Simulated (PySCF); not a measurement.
Precursor series Nb OH-NH2. All species are isolated molecules in the gas phase. One relaxed conformer stands for each flexible species; it need not be the lowest.

All values below come from B3LYP-D3(BJ)/def2-TZVP // PBE-D3(BJ)/def2-SVP run with PySCF. B3LYP has the VWN-RPA correlation part, as in Gaussian. 

```csv
species,mean distance from the central atom to its bonded neighbours (Å),HOMO–LUMO gap (eV),charge on the central atom (Mulliken) (e),LUMO (eV)
0 of 5 OH replaced by NH2 ([Nb(OH)5]),1.929,6.35,1.91,-1.99
1 of 5 OH replaced by NH2 ([Nb(OH)4(NH2)]),1.944,5.37,1.87,-1.81
2 of 5 OH replaced by NH2 ([Nb(OH)3(NH2)2]),1.957,5.00,1.90,-1.62
3 of 5 OH replaced by NH2 ([Nb(OH)2(NH2)3]),1.972,4.72,1.98,-1.40
4 of 5 OH replaced by NH2,1.998,5.49,1.87,-1.12
5 of 5 OH replaced by NH2 ([Nb(NH2)5]),2.020,5.03,1.85,-1.16
```
